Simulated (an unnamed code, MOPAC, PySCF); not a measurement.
Species: disilene, Si2H4, net charge 0, singlet state. SMILES: [SiH2]=[SiH2]
Geometry: optimised at B3LYP-D3(BJ)/def2-TZVP (unnamed code).

Unscaled harmonic wavenumbers (cm⁻¹) in rising order, each level at the stationary point that it reaches from this structure (no distance between atoms moves by over 0.3 Å); the order of modes can differ between levels, and a negative number is imaginary. B3LYP-D3(BJ)/def2-TZVP (PySCF, at the structure above): 293, 347, 455, 528, 570, 611, 917, 956, 2231, 2236, 2251, 2262.

AM1 (MOPAC): 294, 306, 445, 457, 478, 532, 735, 748, 2242, 2244, 2246, 2248. Zero-point energy 18.5 against 19.5 kcal/mol; where all levels lie over 400 cm⁻¹, the wavenumbers are on average 0.914 times those of B3LYP-D3(BJ)/def2-TZVP.

HF/3-21G (unnamed code): 169, 388, 575, 591, 611, 617, 918, 993, 2324, 2334, 2341, 2353. Zero-point energy 20.3 against 19.5 kcal/mol; where all levels lie over 400 cm⁻¹, the wavenumbers are on average 1.067 times those of B3LYP-D3(BJ)/def2-TZVP.

HF/6-31G* (unnamed code): 140, 390, 586, 604, 632, 652, 959, 1036, 2413, 2423, 2431, 2440. Zero-point energy 21.0 against 19.5 kcal/mol; where all levels lie over 400 cm⁻¹, the wavenumbers are on average 1.106 times those of B3LYP-D3(BJ)/def2-TZVP.

B3LYP/6-31G* (unnamed code): 346, 347, 437, 523, 562, 618, 924, 957, 2238, 2244, 2261, 2273. Zero-point energy 19.6 against 19.5 kcal/mol; where all levels lie over 400 cm⁻¹, the wavenumbers are on average 0.997 times those of B3LYP-D3(BJ)/def2-TZVP.
